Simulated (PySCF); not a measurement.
Gas-phase reaction: 6 Ga(CH3)2Cl → 3 GaHCl2 + 2 C3H6 (cyclic) + 3 GaH(CH3)2

Energies from PySCF, thermal terms from the rigid-rotor harmonic-oscillator model, ideal gas at 1 bar. † marks an energy on the PBE0/def2-TZVP geometry and frequencies; other levels use their own. 6-31G* has spherical d functions here. All species are closed-shell singlets. B3LYP is the form with VWN-RPA correlation. Ga: all electrons, no relativistic terms. Methyl groups turn as free rotors in Ga(CH3)2Cl, GaH(CH3)2. Ga(CH3)2Cl, GaHCl2, GaH(CH3)2: computed as isolated molecules; such fragments, hydroxides, amides, oligomers or adducts are transient or little studied in the gas. The harmonic model lacks anharmonicity and excited electronic states, which grow with temperature; levels with a mode under 35 cm⁻¹ are left out.

ΔH° and ΔS° at 298 K: B3LYP/6-31G* 525 kJ, 205 J/K; BLYP/def2-TZVP† 495 kJ, 203 J/K; HF/6-31G* 477 kJ, 207 J/K; PBE/def2-SVP 483 kJ, 204 J/K.

Question: With the heat capacities included, give log10 K (1 bar) at 600, 800, 1200, 1800, 2500 K from B3LYP/6-31G*, BLYP/def2-TZVP†, HF/6-31G*, PBE/def2-SVP.

Answer: 
| T (K) | B3LYP/6-31G* | BLYP/def2-TZVP† | HF/6-31G* | PBE/def2-SVP |
|---|---|---|---|---|
| 600 | -35.1 | -32.7 | -30.9 | -31.6 |
| 800 | -23.8 | -22.0 | -20.6 | -21.2 |
| 1200 | -12.4 | -11.3 | -10.3 | -10.7 |
| 1800 | -4.7 | -4.1 | -3.4 | -3.7 |
| 2500 | -0.4 | -0.1 | 0.5 | 0.2 |
